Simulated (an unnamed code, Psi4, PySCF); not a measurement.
CH6O2Si, singlet, at a GFN2-xTB geometry, atoms displaced at random by about 0.08 Å a coordinate. Base run: PBE/6-31G, gradient (PySCF).

PySCF was given this input:
```python
from pyscf import gto, scf, dft

mol = gto.Mole()
mol.atom = '''
    Si    0.382396   -0.556143   -0.187999
    O     1.871073   -0.282227    0.048570
    O    -0.484355    0.624956    0.307030
    C    -2.002610    0.793438    0.168411
    H     0.037127   -1.930767   -0.190814
    H     0.627946   -0.233895   -1.980102
    H     2.082030    0.448604    0.862338
    H    -2.046654    0.948991   -0.861539
    H    -2.549119   -0.391040    0.394363
    H    -2.243776    1.517486    0.957237
'''
mol.basis = '6-31g'
mol.charge = 0
mol.spin = 0
mol.verbose = 4
mol.build()

mf = dft.RKS(mol)
mf.xc = 'pbe'
mf.kernel()
g = mf.nuc_grad_method()
grad = g.kernel()
```

Programs used: unnamed code, Psi4, PySCF; a row that names a program was run with it.

The coordinate followed is z of atom 6.

Each row names what was changed in the base input (with any setting that the change needs).

```json
[
 {"change": "base", "dE/dx (Eh/bohr)": "-0.034633", "net force (Eh/bohr)": "0.000075"},
 {"change": "code = psi4", "dE/dx (Eh/bohr)": "-0.034635", "net force (Eh/bohr)": "0.000476"},
 {"change": "finite difference step (bohr) = 1e-3; conv_tol = 1e-11", "dE/dx (Eh/bohr)": "-0.034633", "net force (Eh/bohr)": "-"},
 {"change": "grid_response = on", "dE/dx (Eh/bohr)": "-0.034633", "net force (Eh/bohr)": "0.000000"},
 {"change": "finite difference step (bohr) = 0.2; conv_tol = 1e-11", "dE/dx (Eh/bohr)": "-0.033958", "net force (Eh/bohr)": "-"},
 {"change": "grids.level = 5; grid_response = on", "dE/dx (Eh/bohr)": "-0.034633", "net force (Eh/bohr)": "0.000000"},
 {"change": "grids.level = 0; grid_response = off", "dE/dx (Eh/bohr)": "-0.034117", "net force (Eh/bohr)": "0.007792"},
 {"change": "finite difference step (bohr) = 0.05; conv_tol = 1e-11", "dE/dx (Eh/bohr)": "-0.034591", "net force (Eh/bohr)": "-"},
 {"change": "conv_tol = 1e-4", "dE/dx (Eh/bohr)": "-0.034595", "net force (Eh/bohr)": "0.000075"},
 {"change": "finite difference step (bohr) = 1e-4; conv_tol = 1e-11", "dE/dx (Eh/bohr)": "-0.034633", "net force (Eh/bohr)": "-"},
 {"change": "grids.level = 5; grid_response = off", "dE/dx (Eh/bohr)": "-0.034633", "net force (Eh/bohr)": "0.000011"},
 {"change": "code = unnamed", "dE/dx (Eh/bohr)": "-0.034633", "net force (Eh/bohr)": "0.000000"}
]
```

The net force is zero for an exact gradient.
